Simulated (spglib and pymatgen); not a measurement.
**Cr2PBrO4: one structure**

The cell below is in an arbitrary setting: basis, origin, orientation and order of atoms are not standard.

```
Cr2PBrO4
1.0
   -0.06690    11.86157     6.33675
    0.00000    11.86157     0.00000
   -6.57659     0.00000     6.33675
Br Cr O P
4 8 16 4
Direct
  0.36888   0.11626   0.86629
  0.09248   0.06026   0.12249
  0.59248   0.39266   0.12249
  0.86888   0.78386   0.86629
  0.54628   0.66756   0.52659
  0.87878   0.55356   0.85199
  0.08258   0.84976   0.13679
  0.04628   0.87776   0.52659
  0.58258   0.62296   0.13679
  0.37878   0.32676   0.85199
  0.41508   0.29876   0.46219
  0.91508   0.50896   0.46219
  0.35828   0.70956   0.68469
  0.59618   0.78836   0.16139
  0.09618   0.65716   0.16139
  0.31088   0.56856   0.57649
  0.80048   0.13526   0.45359
  0.30048   0.90166   0.45359
  0.66088   0.04126   0.53519
  0.81088   0.44756   0.57649
  0.15048   0.60796   0.41229
  0.10308   0.46696   0.30409
  0.65048   0.72896   0.41229
  0.36518   0.51936   0.82739
  0.60308   0.96476   0.30409
  0.86518   0.38816   0.82739
  0.16088   0.27486   0.53519
  0.85828   0.21176   0.68469
  0.95388   0.23796   0.63689
  0.45388   0.49216   0.63689
  0.00748   0.68436   0.35189
  0.50748   0.93856   0.35189
```

### Question
What is the symmetry of this crystal? Give space group, standard cell and sites.

### Answer
Monoclinic, point group 2/m, Pearson symbol mP32; the primitive cell holds 32 atoms. Sites, in one of the equivalent choices of origin:

Space group P2₁/c (No. 14); a = 6.510 Å, b = 11.862 Å, c = 6.337 Å, α = γ = 90.00°, β = 90.60°

| atom | site | symmetry | x | y | z |
|---|---|---|---|---|---|
| Cr | 4e | 1 | 0.1424 | 0.6134 | 0.0057 |
| Cr | 4e | 1 | 0.4678 | 0.3949 | 0.3478 |
| P | 4e | 1 | 0.3575 | 0.1271 | 0.3657 |
| Br | 4e | 1 | 0.1281 | 0.8338 | 0.0101 |
| O | 4e | 1 | 0.3097 | 0.2489 | 0.3179 |
| O | 4e | 1 | 0.4179 | 0.0605 | 0.1623 |
| O | 4e | 1 | 0.1670 | 0.0656 | 0.4675 |
| O | 4e | 1 | 0.5408 | 0.3832 | 0.0290 |

Coordinates from mp-556473 of the Materials Project (computed, not measured). (spglib and pymatgen; tolerance 0.01 Å.)
